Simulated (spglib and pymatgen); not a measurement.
## Er₂AlFe₃ structure problem

Here is the system:

```
Er2AlFe3
1.0
    2.61225     1.50818     4.29631
   -2.61225     1.50818     4.29631
    0.00000    -3.01637     4.29631
Er Al Fe
2 1 3
Direct
  0.62237   0.62237   0.62237
  0.37763   0.37763   0.37763
  0.00000   0.00000   0.00000
  0.50000   0.00000   0.00000
  0.00000   0.50000   0.00000
  0.00000   0.00000   0.50000
```

Determine the space group and list the independent atoms.

Trigonal, point group -3m, Pearson symbol hR6; the primitive cell holds 6 atoms. Sites, in one of the equivalent choices of origin:

Space group R-3m, hexagonal axes (No. 166); a = 5.224 Å, b = 5.224 Å, c = 12.889 Å, α = 90.00°, β = 90.00°, γ = 120.00°

```
atom  site  symmetry       x       y       z
----  ----  --------  ------  ------  ------
Er      6c        3m  0.0000  0.0000  0.3776
Al      3a       -3m  0.0000  0.0000  0.0000
Fe      9d      .2/m  0.5000  0.5000  0.5000
```

Coordinates from mp-1225058 of the Materials Project (computed, not measured). Worked out with spglib and pymatgen to 0.01 Å.
